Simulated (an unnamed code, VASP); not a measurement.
# GaAs: VASP beside the unnamed code, part 2 of 2

Aim: how closely do two programs agree when they are given the same cell, functional and k mesh?

VASP 6.6.1 and the unnamed code.

So far. Step 2 (VASP: band structure, PBE): The run ends at a pressure of 3.63 GPa.

## (4) Comparison

Known differences besides the PAW data sets themselves: the data sets hold 28 valence electrons in the unnamed code (default PAW (the set named soft_2) files) and 18 in VASP; the cutoff is 420 eV in the unnamed code and 430 eV in VASP; VASP leaves aspherical gradient terms in its spheres out (LASPH is not set), the unnamed code keeps them. Total energies have different zeros and are not compared.

The two programs side by side:

| quantity | unnamed code | VASP | difference |
| --- | --- | --- | --- |
| gap over the path points (eV) | 0.505 | 0.497 | +0.008 |

Levels at points of the path, from each program's valence-band top (eV; 3 filled, then empty):

```csv
k (reciprocal lattice),unnamed code,VASP
0.000 0.000 0.000,0.00 0.00 0.00 0.51 3.71 3.71,0.00 0.00 0.00 0.50 3.69 3.69
0.182 0.000 0.182,-2.97 -1.15 -1.15 2.41 3.20 5.49,-2.98 -1.15 -1.15 2.40 3.19 5.48
0.364 0.000 0.364,-5.78 -2.38 -2.38 1.47 2.37 8.53,-5.79 -2.39 -2.39 1.46 2.36 8.51
0.500 0.000 0.500,-6.84 -2.69 -2.69 1.45 1.64 10.15,-6.85 -2.69 -2.69 1.43 1.63 10.13
0.500 0.091 0.591,-6.79 -2.97 -2.92 2.06 2.27 8.94,-6.80 -2.98 -2.92 2.04 2.25 8.92
0.500 0.182 0.682,-6.69 -3.41 -3.26 3.55 3.71 6.73,-6.70 -3.42 -3.27 3.53 3.70 6.71
0.500 0.250 0.750,-6.65 -3.54 -3.35 4.61 4.71 5.39,-6.66 -3.55 -3.36 4.60 4.70 5.37
0.455 0.295 0.750,-6.65 -3.70 -3.00 3.43 4.72 6.20,-6.66 -3.71 -3.01 3.42 4.71 6.18
0.409 0.341 0.750,-6.65 -3.84 -2.45 2.27 4.65 7.35,-6.66 -3.85 -2.46 2.26 4.64 7.33
0.375 0.375 0.750,-6.65 -3.87 -2.27 1.95 4.62 7.94,-6.66 -3.88 -2.27 1.93 4.61 7.92
```

Among the levels compared (up to four filled and three empty ones at each point), filled levels agree within 10 meV and empty ones within 21 meV.

## (5) the unnamed code: single point, PBE

With cell and atoms fixed, the geometry can't cause a difference; cores, projectors, grids and the points listed under the comparison can.

Contents of input.yaml:

```yaml
crystal:
  lattice:
    - [0.0, 2.82685, 2.82685]
    - [2.82685, 0.0, 2.82685]
    - [2.82685, 2.82685, 0.0]
  atoms:
    - { symbol: Ga, position: [0.0, 0.0, 0.0] }
    - { symbol: As, position: [0.25, 0.25, 0.25] }
hamiltonian:
  xc: pbe
  pseudopotentials: { kind: paw }
kpoints:
  mp_grid: { grid: [8, 8, 8] }
scf:
  occupations: { method: gaussian, width: 0.01 }
  n_extra_bands: 4
output:
  forces: true
  stress: true
  eigenvalues: true
```

Launch:

```
$ dft run input.yaml --threads 2 --pin off --max-ram 4608MiB --backend cpu --events-out ev --progress --plain --runs-dir out
```

Numbers of over 12 decimals in the logs are rounded to 6 here.

What it wrote:

```text
[...]
Crystal: 2 atoms, lattice volume = 45.179 Å³
Basis set: ecut = 420 eV, 893 PW (Γ), exchange–correlation on 54×54×54 points (8 copies of the dense FFT grid, shifted against one another)
Bands: 18, of which v1, the nominal top of the filled ones, is band 14 counted from 1 (13 counted from 0)
Symmetry: 24 space group operations
[...]
k-points: 29 of 512 (time reversal used)
[...]
--- Band table (eV; the first three rows and the last of 29) ---
  k-point 0: bands = [... 10 lower, -4.5435, 8.1841, 8.1841, 8.1841, 8.6996, 11.9233, 11.9233, 11.9233]
  k-point 1: bands = [... 10 lower, -4.3607, 6.2225, 7.9485, 7.9485, 9.7759, 12.2707, 12.2707, 12.3830]
  k-point 2: bands = [... 10 lower, -3.8508, 4.0492, 7.5071, 7.5071, 9.6371, 12.7887, 12.7887, 14.1408]
  k-point 28: bands = [... 10 lower, -1.9853, 1.5602, 4.6533, 4.8464, 12.8072, 12.9081, 13.5996, 14.2334]
[key lines of the parts left out:]
SCF converged after 6 iterations
Free energy (F): -8639.834051 eV
Fermi energy:    8.441995 eV
P = ⅓ Tr σ = 3.2695 GPa (32.695 kbar)
```

Wall time 2.3 s (2 threads of Arm Neoverse N1, shared host); peak memory 0.31 GiB; 4.1 s of CPU time.

The run ends at a pressure of 3.27 GPa.

## (6) VASP: single point, PBE

The same cell, functional, mesh and smearing now go to VASP, with its own data sets and cutoff.

Contents of INCAR:

```
SYSTEM = GaAs
PREC = Accurate
ENCUT = 430
EDIFF = 1E-08
NELM = 100
ISMEAR = 0
SIGMA = 0.01
LREAL = .FALSE.
ALGO = Normal
GGA = PE
NBANDS = 15
LORBIT = 11
LWAVE = .TRUE.
LCHARG = .FALSE.
KPAR = 8
```

Contents of POSCAR:

```
GaAs
1.0
    0.0000000000      2.8268500000      2.8268500000
    2.8268500000      0.0000000000      2.8268500000
    2.8268500000      2.8268500000      0.0000000000
Ga As
1 1
Direct
    0.0000000000      0.0000000000      0.0000000000
    0.2500000000      0.2500000000      0.2500000000
```

Contents of KPOINTS:

```
Automatic mesh
0
Gamma
8 8 8
0 0 0
```

Potentials, in the order of the species: Ga_d_GW and As_GW (PBE family, release 64).

Launch:

```
$ mpirun -np 8 vasp_std
```

What it wrote:

```text
[banner, memory and clock lines left out]
running    8 mpi-ranks, on    1 nodes
[...]
[... a notice as in an earlier step ...]

 LDA part: xc-table for (Slater+PW92), standard interpolation
 POSCAR, INCAR and KPOINTS ok, starting setup
[...]
entering main loop
       N       E                     dE             d eps       ncg     rms          rms(c)
DAV:   1     0.118795843092E+03    0.11880E+03   -0.92926E+03   910   0.128E+03
DAV:   2    -0.153839536492E+01   -0.12033E+03   -0.11656E+03   975   0.307E+02
DAV:   3    -0.817752664628E+01   -0.66391E+01   -0.66074E+01  1101   0.718E+01
DAV:   4    -0.840149251558E+01   -0.22397E+00   -0.22389E+00  1264   0.145E+01
[...]
DAV:  13    -0.823595237258E+01    0.77980E-07   -0.86085E-08  1113   0.336E-03    0.110E-04
DAV:  14    -0.823595238839E+01   -0.15814E-07   -0.56348E-09   855   0.606E-04    0.437E-05
DAV:  15    -0.823595239016E+01   -0.17712E-08   -0.84544E-10   750   0.366E-04
   1 F= -.82359524E+01 E0= -.82359524E+01  d E =-.142615E-17
 writing wavefunctions
```

Hardware: 8 MPI ranks of Intel Xeon 6975P-C (Granite Rapids), shared host.

From OUTCAR (step 6):

```text
  Total        0.9447423      0.9447423      0.9447423      0.0000000      0.0000000     -0.0000000
  in kB       33.5031494     33.5031494     33.5031494      0.0000000      0.0000000     -0.0000000
  external PRESSURE =      33.5031494 kB  Pullay stress =       0.0000000 kB

 POSITION                                       TOTAL-FORCE (eV/Angst)
 -----------------------------------------------------------------------------------
      0.00000      0.00000      0.00000         0.000000     -0.000000      0.000000
      1.41342      1.41342      1.41342        -0.000000      0.000000     -0.000000
 -----------------------------------------------------------------------------------
    total drift:                                0.000015      0.000015      0.000015

  FREE ENERGIE OF THE ION-ELECTRON SYSTEM (eV)
  ---------------------------------------------------
  free  energy   TOTEN  =        -8.2359523902 eV

  energy  without entropy=       -8.2359523902  energy(sigma->0) =       -8.23595239

[... 1 part as in an earlier step ...]

[... 2 further parts left out ...]
[key lines of the parts left out:]
E-fermi :   3.9041
```

The run ends at a pressure of 3.35 GPa.

## (7) Side by side

Compared:

```csv
quantity,unnamed code,VASP,difference
gap on the k mesh (eV),0.516,0.508,+0.007
```

## (8) Looking for the cause

An all-electron run, which needs no data sets, serves as referee.

```
                              run  difference in gap on the k mesh (eV)
                         as above                                0.0074
The unnamed code's all-electron LAPW method                                 0.013
```

The further unnamed-code run took 20 s on 2 threads of Arm Neoverse N1, shared host.

## (9) Results

- difference in gap over the path points (band structure, PBE): 0.0075 eV
- difference in gap on the k mesh (single point, PBE): 0.0074 eV

In words: The difference in gap over the path points is 0.0075 eV (band structure, PBE), within the 0.08 eV picked in this series as the mark of a large difference. For single point, PBE: no further run halves the difference in gap on the k mesh; only the unnamed code's side was varied. The all-electron run, which needs no data set, lies 0.013 eV from VASP and 0.0051 eV from the unnamed code's PAW result, so it sides with the unnamed code. How closely two codes agree says nothing of how well the functional describes the real material.

[Lines on the potential files, build, host, timing and source positions are cut from VASP's logs without a mark.]

[Logs are printed without paths, hosts, clocks, repeated set-up lines and the standing remarks that a program may print on its own settings, such as how far it seeks lower states.]

[Hosts, paths, dates, database ids (printed as entryN), source tags and the programs' standing remarks are cut or masked in the printed files.]
